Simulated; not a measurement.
Input and output of a self-consistent single point for PtS2 (P3m1, 3 atoms in the cell) (unnamed code).

Computed with PBE (plane waves, PAW; the unnamed code).

```
CELL_PARAMETERS angstrom
      1.76115    -3.05040     0.00000
      1.76115     3.05040     0.00000
      0.00000     0.00000     5.01480
ATOMIC_POSITIONS crystal
  Pt 0.00000 0.00000 0.00997
  S  0.33333 0.66667 0.23000
  S  0.66667 0.33333 0.77000
```

Reference input (self-consistent single point, DFT, PBE, plane waves, default PAW files): basis.ecutwfc = 420 eV; kpoints.mp_grid.grid = 8 8 5; hamiltonian.xc = pbe; hamiltonian.pseudopotentials = {kind: paw} (the program's default PAW files); scf.occupations.method = fermi_dirac; scf.occupations.width = 0.05 eV. This run's input differs from it in these lines:

Input for the unnamed code:
```diff
@@ -17,3 +17,3 @@
 scf:
-  occupations: { method: fermi_dirac, width: 0.05 }
+  occupations: { method: fermi_dirac, width: 0.5 }
 output:
```

Output, abridged:

```
SCF iter   1: F=—  HF=-14328.267212 eV  |F-HF|=—  |Δ(HF+E_count)|=         —  Δρ=5.03e-3  dr2=1.53e-2  ethr=1.77e-3  ⟨swp⟩=5.2  Hψ=4232  notcnv=0
all-band conjugate gradients solve this SCF's bands
preconditioner: auto → LDOS
SCF iter   2: F=—  HF=-14328.267745 eV  |F-HF|=—  |Δ(HF+E_count)|=   5.34e-4  Δρ=2.80e-3  dr2=9.58e-3  ethr=5.09e-5  ⟨swp⟩=2.6  Hψ=1683  notcnv=0
SCF iter   3: F=—  HF=-14328.265328 eV  |F-HF|=—  |Δ(HF+E_count)|=   2.42e-3  Δρ=5.03e-4  dr2=1.64e-4  ethr=3.19e-5  ⟨swp⟩=2.1  Hψ=1191  notcnv=0
SCF iter   4: F=—  HF=-14328.265306 eV  |F-HF|=—  |Δ(HF+E_count)|=   2.17e-5  Δρ=1.35e-4  dr2=6.02e-6  ethr=5.46e-7  ⟨swp⟩=2.0  Hψ=1344  notcnv=0
SCF iter   5: F=—  HF=-14328.265255 eV  |F-HF|=—  |Δ(HF+E_count)|=   5.04e-5  Δρ=1.92e-5  dr2=1.32e-7  ethr=2.01e-8  ⟨swp⟩=2.1  Hψ=1329  notcnv=0
SCF iter   6: F=-14328.265256 eV  HF=-14328.265256 eV  |F-HF|=8.23e-9  |Δ(HF+E_count)|=   2.25e-7  Δρ=3.62e-6  dr2=6.28e-9  ethr=3.33e-10  ⟨swp⟩=6.0  Hψ=3837  notcnv=0
SCF 1 converged in 6 iterations: F = -14328.265256 eV  dr2 = 6.28e-9
Free energy (F): -14328.265256 eV
Internal energy: -14327.435695 eV  (E = F + TS)
E sigma→0 (E₀):  -14327.850475 eV
Entropy (-TS):   -0.829561 eV (-276.520 meV/atom)
Fermi energy:    11.615098 eV
--- Forces (eV/Å), atoms counted from 1 ---
  atom   1  Pt    -0.00000000    -0.00000000    -0.87293994
  atom   2  S      0.00000000     0.00000000     1.96793685
  atom   3  S     -0.00000000    -0.00000000    -1.09500745
--- Stress (GPa, compression-positive) ---
       16.575431      -0.000000       0.000000
       -0.000000      16.575431       0.000000
        0.000000       0.000000      11.918496
  P = ⅓ Tr σ = 15.0231 GPa (150.231 kbar)
  The stress holds the Pulay correction. Without it, at fixed plane waves, as pw.x and ABINIT print it: P = 14.9890 GPa
```

The run converged in 6 iterations. Against the reference run the free energy goes down by 88.8 meV/atom, the pressure goes from 13.40 to 15.02 GPa and the largest force goes from 1.844 to 1.968 eV/Å.

The starting cell has typed, rounded lattice constants, without a prior relaxation at this level. Its lattice was rescaled by up to half a per cent. One atom was moved a little off its site on purpose. Spin-orbit coupling is off. Spin polarisation is off. With a pressure of about 15 GPa the cell is away from its equilibrium volume at this level. Forces in this geometry exceed 1 eV/Å. The unnamed code's pressure includes its estimate of the finite-basis (Pulay) stress.
